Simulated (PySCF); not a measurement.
3-hydroxypropanenitrile (C3H5NO), SMILES N#CCCO. Atoms are numbered in the order given.

```xyz
10

N      2.5302     0.2501     0.4030
C      1.4773    -0.1329     0.1130
C      0.1342    -0.5704    -0.2373
C     -0.9433     0.4645     0.1146
O     -2.2216    -0.0115    -0.1753
H      0.1099    -0.7893    -1.3184
H     -0.0895    -1.5138     0.2855
H     -0.9087     0.6649     1.1962
H     -0.7165     1.4204    -0.3943
H     -2.3431    -0.0088    -1.1303
```
Charge 0, spin multiplicity 1.

The structure is a stationary point at PBE0-D3(BJ)/def2-SVP. The values are those of a single conformer.

Level of theory: ωB97X/def2-TZVP (PySCF).

Atomic charges (e):

| atom | meta-Löwdin | Löwdin | IAO | Mulliken |
|---|---|---|---|---|
| N1 | -0.23 | 0.05 | -0.25 | -0.08 |
| C2 | 0.11 | -0.20 | 0.14 | -0.23 |
| C3 | -0.23 | -0.25 | -0.31 | -0.05 |
| C4 | 0.03 | -0.35 | -0.02 | -0.04 |
| O5 | -0.53 | -0.02 | -0.55 | -0.44 |
| H6 | 0.14 | 0.16 | 0.17 | 0.14 |
| H7 | 0.15 | 0.17 | 0.18 | 0.16 |
| H8 | 0.12 | 0.14 | 0.16 | 0.12 |
| H9 | 0.10 | 0.12 | 0.13 | 0.12 |
| H10 | 0.34 | 0.18 | 0.36 | 0.32 |

Give the Mayer and Wiberg (Löwdin basis) orders of the bonds. (An estimate is asked for; the answer gives what the named calculation found.)


```json
[
 {"bond": "N1–C2", "Mayer": "3.05", "Wiberg": "3.33"},
 {"bond": "C2–C3", "Mayer": "0.91", "Wiberg": "1.30"},
 {"bond": "C3–C4", "Mayer": "0.94", "Wiberg": "1.20"},
 {"bond": "C4–O5", "Mayer": "1.03", "Wiberg": "1.63"},
 {"bond": "C3–H6", "Mayer": "0.95", "Wiberg": "0.82"},
 {"bond": "C3–H7", "Mayer": "0.95", "Wiberg": "0.82"},
 {"bond": "C4–H8", "Mayer": "0.96", "Wiberg": "0.87"},
 {"bond": "C4–H9", "Mayer": "0.98", "Wiberg": "0.88"},
 {"bond": "O5–H10", "Mayer": "0.89", "Wiberg": "1.02"}
]
```
